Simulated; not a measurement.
Worked example: self-consistent single point of Zr (P-3m1, 2 atoms in the cell) in the unnamed code.

Method of the run: PBE (plane waves, PAW; the unnamed code).

The change in words: lattice scaled by 0.98; basis.ecutwfc: 420 eV → 460 eV. Reference geometry:
```
Zr
1.0
    1.62308    -2.81125     0.00000
    1.62308     2.81125     0.00000
    0.00000     0.00000     5.17575
Zr
2
Direct
  0.33333   0.66667   0.25966
  0.66667   0.33333   0.75000
```

Reference input (self-consistent single point, DFT, PBE, plane waves, default PAW files): basis.ecutwfc = 420 eV; kpoints.mp_grid.grid = 12 12 7; hamiltonian.xc = pbe; hamiltonian.pseudopotentials = {kind: paw} (the program's default PAW files); scf.occupations.method = gaussian; scf.occupations.width = 0.1 eV. This run's input differs from it in these lines:

Input for the unnamed code:
```diff
@@ -3,5 +3,5 @@
   lattice:
-    - [1.623075, -2.811248, 0.000000]
-    - [1.623075, 2.811248, 0.000000]
-    - [0.000000, 0.000000, 5.175750]
+    - [1.590614, -2.755023, 0.000000]
+    - [1.590614, 2.755023, 0.000000]
+    - [0.000000, 0.000000, 5.072235]
   atoms:
@@ -10,3 +10,3 @@
 basis:
-  ecutwfc: 420.0
+  ecutwfc: 460.0
 kpoints:
```

Output (repeated stretches shortened):

```
SCF iter   1: F=—  HF=-8367.630821 eV  |F-HF|=—  |Δ(HF+E_count)|=         —  Δρ=3.22e-3  dr2=1.92e-3  ethr=1.77e-3  ⟨swp⟩=4.9  Hψ=7643  notcnv=0
all-band conjugate gradients solve this SCF's bands
preconditioner: auto → none
SCF iter   2: F=—  HF=-8367.630583 eV  |F-HF|=—  |Δ(HF+E_count)|=   2.38e-4  Δρ=1.94e-3  dr2=7.29e-4  ethr=7.98e-6  ⟨swp⟩=2.8  Hψ=3994  notcnv=0
SCF iter   3: F=—  HF=-8367.631002 eV  |F-HF|=—  |Δ(HF+E_count)|=   4.19e-4  Δρ=3.71e-4  dr2=4.95e-5  ethr=3.04e-6  ⟨swp⟩=2.2  Hψ=2439  notcnv=0
SCF iter   4: F=—  HF=-8367.630981 eV  |F-HF|=—  |Δ(HF+E_count)|=   2.09e-5  Δρ=1.02e-4  dr2=2.09e-6  ethr=2.06e-7  ⟨swp⟩=2.7  Hψ=3067  notcnv=0
SCF iter   5: F=—  HF=-8367.630981 eV  |F-HF|=—  |Δ(HF+E_count)|=   1.39e-7  Δρ=2.83e-5  dr2=1.59e-6  ethr=8.71e-9  ⟨swp⟩=2.0  Hψ=2844  notcnv=0
SCF iter   6: F=—  HF=-8367.630981 eV  |F-HF|=—  |Δ(HF+E_count)|=   2.99e-7  Δρ=1.36e-5  dr2=2.01e-7  ethr=6.61e-9  ⟨swp⟩=2.0  Hψ=2547  notcnv=0
SCF iter   7: F=-8367.630981 eV  HF=-8367.630981 eV  |F-HF|=4.88e-9  |Δ(HF+E_count)|=   3.14e-8  Δρ=3.18e-6  dr2=7.39e-9  ethr=4.17e-10  ⟨swp⟩=4.1  Hψ=5282  notcnv=0
SCF 1 converged in 7 iterations: F = -8367.630981 eV  dr2 = 7.39e-9
Free energy (F): -8367.630981 eV
Internal energy: -8367.619749 eV  (E = F + TS)
E sigma→0 (E₀):  -8367.625365 eV
Entropy (-TS):   -0.011232 eV (-5.616 meV/atom)
Fermi energy:    14.787248 eV
--- Forces (eV/Å), atoms counted from 1 ---
  atom   1  Zr    -0.00000000    -0.00000000    -0.23973385
  atom   2  Zr     0.00000000     0.00000000     0.23973385
--- Stress (GPa, compression-positive) ---
        5.051960       0.000000       0.000000
       -0.000000       5.051960       0.000000
        0.000000      -0.000000       5.936374
  P = ⅓ Tr σ = 5.3468 GPa (53.468 kbar)
  The stress holds the Pulay correction. Without it, at fixed plane waves, as pw.x and ABINIT print it: P = 5.3385 GPa
```

The run converged in 7 iterations. Against the reference run the free energy rises by 18.5 meV/atom, the pressure goes from -0.75 to 5.35 GPa and the largest force goes from 0.174 to 0.240 eV/Å.

The starting cell has typed, rounded lattice constants, without a prior relaxation at this level. Its lattice was rescaled by up to half a per cent. One atom was moved a little off its site on purpose. For this run, on top of that: lattice scaled by 0.98. The unnamed code's pressure includes its estimate of the finite-basis (Pulay) stress.
